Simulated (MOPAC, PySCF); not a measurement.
C$_{4}$H$_{5}$NO, SMILES `C(#N)CC(O)=C` (C–C–O–H torsion 4°, O–C–C–C torsion 65°), neutral singlet in the gas phase. 

Cartesian coordinates (Å):
```xyz
11

C      0.8593     0.9350     0.9919
C      0.0727     0.5075     0.0178
O     -0.1121     1.1246    -1.1737
C     -0.7627    -0.7373     0.0990
C     -0.3615    -1.7461    -0.8782
N     -0.0460    -2.5494    -1.6280
H      0.9552     0.3733     1.9073
H      1.4313     1.8487     0.8991
H      0.4647     1.8926    -1.2455
H     -1.8082    -0.4810    -0.0856
H     -0.6926    -1.1678     1.0959
```
Charge 0, multiplicity 1.

All levels are single points at this geometry (CAM-B3LYP-D3(BJ)/def2-TZVP); Pople sets use spherical d functions. Orbital energies aren't observables, and empty levels follow the basis.

BP86/6-31G* in PySCF gives dipole (D) = 4.23.

Question: Estimate the dipole (D) from each of these levels: CAM-B3LYP-D3(BJ)/def2-TZVP in PySCF; M06-2X/6-31G* in PySCF; HF/STO-3G in PySCF; AM1 in MOPAC; PM7 in MOPAC.

Answer: 
```csv
level,dipole (D)
CAM-B3LYP-D3(BJ)/def2-TZVP in PySCF,4.53
M06-2X/6-31G* in PySCF,4.33
HF/STO-3G in PySCF,3.54
AM1 in MOPAC,3.24
PM7 in MOPAC,3.91
```
